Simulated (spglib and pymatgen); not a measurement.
```cif
data_C3N6Tl6
_chemical_formula_sum 'Tl6 C3 N6'
_space_group_name_H-M_alt 'P-1'
_space_group_IT_number 2
_space_group_name_Hall '-P 1'
_cell_length_a 5.32292
_cell_length_b 6.85372
_cell_length_c 9.85103
_cell_angle_alpha 99.245
_cell_angle_beta 98.538
_cell_angle_gamma 112.295
loop_
_atom_site_label
_atom_site_type_symbol
_atom_site_symmetry_multiplicity
_atom_site_Wyckoff_symbol
_atom_site_fract_x
_atom_site_fract_y
_atom_site_fract_z
_atom_site_occupancy
Tl1 Tl 2 i 0.17724 0.80797 0.04458 1
Tl2 Tl 2 i 0.88653 0.07616 0.32317 1
Tl3 Tl 2 i 0.59510 0.46855 0.31646 1
C1 C 2 i 0.23942 0.77913 0.35538 1
C2 C 1 e 0.50000 0.50000 0.00000 1
N1 N 2 i 0.41083 0.75686 0.29011 1
N2 N 2 i 0.71868 0.51024 0.07050 1
N3 N 2 i 0.05803 0.80123 0.41299 1
```

Problem. How many optical modes are there at Γ, of which symmetry, and which show in IR and Raman spectra?

Solution. Point group -1, 15 atoms in the primitive cell, 45 modes. Γ = 21Ag + 24Au. Acoustic: 3Au. IR active: 21Au. Raman active: 21Ag. Silent: none. (Labels as in phonopy's character tables, standard setting.)

Coordinates from mp-570443 of the Materials Project (computed, not measured). Worked out with spglib and pymatgen to 0.01 Å.
